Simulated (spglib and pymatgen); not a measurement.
**Mg₂BO₃F structure problem**

Space group Pnma (No. 62); a = 9.441 Å, b = 3.139 Å, c = 9.504 Å, α = β = γ = 90.00°

| atom | site | symmetry | x | y | z |
|---|---|---|---|---|---|
| Mg | 4c | .m. | 0.1005 | 0.2500 | 0.3192 |
| Mg | 4c | .m. | 0.1356 | 0.2500 | 0.9304 |
| B | 4c | .m. | 0.1734 | 0.2500 | 0.6307 |
| O | 4c | .m. | 0.2426 | 0.7500 | 0.2518 |
| O | 4c | .m. | 0.0295 | 0.2500 | 0.6438 |
| O | 4c | .m. | 0.2379 | 0.2500 | 0.4979 |
| F | 4c | .m. | 0.0072 | 0.2500 | 0.1097 |

Primitive lattice vectors (Å):
```
9.4412  0.0000  0.0000
0.0000  3.1388  0.0000
0.0000  0.0000  9.5043
```

Give the reciprocal lattice vectors (with 2π) and the volume of the Brillouin zone.

rows in 1/Å:
```
0.6655  0.0000  0.0000
0.0000  2.0018  0.0000
0.0000  0.0000  0.6611
```

Zone volume 0.8807 Å⁻³.

How many irreducible k-points remain of a Γ-centred 5×14×5 mesh, with time reversal?

72 of 350.

Coordinates from mp-7995 of the Materials Project (computed, not measured). (spglib and pymatgen; tolerance 0.01 Å.)
